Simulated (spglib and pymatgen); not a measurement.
**K2ZnH8N4 in P-1**

```cif
data_H16K4N8Zn2
_chemical_formula_sum 'K4 Zn2 H16 N8'
_space_group_name_H-M_alt 'P-1'
_space_group_IT_number 2
_space_group_name_Hall '-P 1'
_cell_length_a 6.93209
_cell_length_b 7.50023
_cell_length_c 8.13036
_cell_angle_alpha 71.959
_cell_angle_beta 84.180
_cell_angle_gamma 64.178
loop_
_space_group_symop_operation_xyz
  'x, y, z'
  '-x, -y, -z'
loop_
_atom_site_label
_atom_site_type_symbol
_atom_site_symmetry_multiplicity
_atom_site_Wyckoff_symbol
_atom_site_fract_x
_atom_site_fract_y
_atom_site_fract_z
_atom_site_occupancy
K1 K 2 i 0.25170 0.49760 0.13940 1
K2 K 2 i 0.30640 0.42580 0.68760 1
Zn1 Zn 2 i 0.77660 0.10680 0.23500 1
H1 H 2 i 0.08050 0.20120 0.08380 1
H2 H 2 i 0.09580 0.16650 0.28720 1
H3 H 2 i 0.51590 0.10220 0.05120 1
H4 H 2 i 0.28640 0.88790 0.06300 1
H5 H 2 i 0.68340 0.16450 0.52180 1
H6 H 2 i 0.48660 0.14030 0.45930 1
H7 H 2 i 0.09640 0.79290 0.35340 1
H8 H 2 i 0.09430 0.25560 0.54760 1
N1 N 2 i 0.98750 0.24600 0.18380 1
N2 N 2 i 0.59880 0.19280 0.01080 1
N3 N 2 i 0.57510 0.22560 0.41900 1
N4 N 2 i 0.04330 0.21330 0.67100 1
```

Problem. How many optical modes are there at Γ, of which symmetry, and which show in IR and Raman spectra?

Solution. Point group -1, 30 atoms in the primitive cell, 90 modes. Γ = 45Ag + 45Au. Acoustic: 3Au. IR active: 42Au. Raman active: 45Ag. Silent: none. (Labels as in phonopy's character tables, standard setting.)

Structure: Materials Project mp-722979, relaxed with DFT. (spglib and pymatgen; tolerance 0.01 Å.)
